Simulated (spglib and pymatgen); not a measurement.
An unreduced description of a crystal follows.

```
CELL_PARAMETERS angstrom
     -6.02860   -14.39701     5.64803
     15.93001     3.90097     2.55644
      6.48404     7.59579     1.89222
ATOMIC_POSITIONS crystal
  Na 0.34991 0.04480 0.94217
  Na 0.84991 0.04480 0.94217
  Na 0.34991 0.54480 0.94217
  Na 0.84991 0.54480 0.94217
  Rb 0.67886 0.21585 0.10007
  Rb 0.17886 0.54480 0.10007
  Rb 0.84991 0.71585 0.10007
  Rb 0.84991 0.37375 0.78427
  Rb 0.02096 0.87375 0.78427
  Rb 0.52096 0.54480 0.78427
  Tl 0.44670 0.80700 0.63575
  Tl 0.58771 0.90379 0.19979
  Tl 0.11211 0.18581 0.68455
  Tl 0.97110 0.28260 0.68455
  Tl 0.25312 0.28260 0.24859
  Tl 0.20890 0.42361 0.68455
  Tl 0.58771 0.18581 0.63575
  Tl 0.34991 0.04480 0.44217
  Tl 0.11211 0.90379 0.24859
  Tl 0.49092 0.14159 0.24859
  Tl 0.49092 0.66599 0.19979
  Tl 0.20890 0.94801 0.63575
  Tl 0.72872 0.80700 0.19979
```

Find the space group, the conventional cell and the occupied Wyckoff positions.

Cubic, point group m-3, Pearson symbol cI46; the primitive cell holds 23 atoms. Sites, in one of the equivalent choices of origin:

Space group Im-3 (No. 204); a = 11.7371 Å, b = 11.7371 Å, c = 11.7371 Å, α = 90.00°, β = 90.00°, γ = 90.00°

```csv
atom,site,symmetry,x,y,z
Rb,12e,mm2..,0.0000,0.5000,0.1711
Na,8c,.-3.,0.2500,0.2500,0.2500
Tl,24g,m..,0.0000,0.1410,0.2378
Tl,2a,m-3.,0.0000,0.0000,0.0000
```

The structure is the DFT-relaxed one (GGA, GGA+U or r2SCAN) of Materials Project entry mp-1209306. By spglib and pymatgen, symprec 0.01 Å.
